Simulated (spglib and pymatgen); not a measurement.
# LuB$_{4}$Ru in Pbam

Space group Pbam (No. 55); a = 5.9103 Å, b = 11.4178 Å, c = 3.5204 Å, α = β = γ = 90.00°

```csv
atom,site,symmetry,x,y,z
Lu,4g,..m,0.1297,0.1495,0.0000
B,4h,..m,0.2913,0.3136,0.5000
B,4h,..m,0.3652,0.4699,0.5000
B,4h,..m,0.3870,0.0474,0.5000
B,4h,..m,0.4772,0.1928,0.5000
Ru,4g,..m,0.1418,0.4065,0.0000
```

**Question.** List all atoms of the conventional cell.

**Answer.** 24 atoms, in fractional coordinates:

```csv
atom,x,y,z
Lu,0.1297,0.1495,0.0000
Lu,0.3703,0.6495,0.0000
Lu,0.6297,0.3505,0.0000
Lu,0.8703,0.8505,0.0000
B,0.2087,0.8136,0.5000
B,0.2913,0.3136,0.5000
B,0.7087,0.6864,0.5000
B,0.7913,0.1864,0.5000
B,0.1348,0.9699,0.5000
B,0.3652,0.4699,0.5000
B,0.6348,0.5301,0.5000
B,0.8652,0.0301,0.5000
B,0.1130,0.5474,0.5000
B,0.3870,0.0474,0.5000
B,0.6130,0.9526,0.5000
B,0.8870,0.4526,0.5000
B,0.0228,0.6928,0.5000
B,0.4772,0.1928,0.5000
B,0.5228,0.8072,0.5000
B,0.9772,0.3072,0.5000
Ru,0.1418,0.4065,0.0000
Ru,0.3582,0.9065,0.0000
Ru,0.6418,0.0935,0.0000
Ru,0.8582,0.5935,0.0000
```

The structure is the DFT-relaxed one (GGA, GGA+U or r2SCAN) of Materials Project entry mp-1191771. By spglib and pymatgen, symprec 0.01 Å.
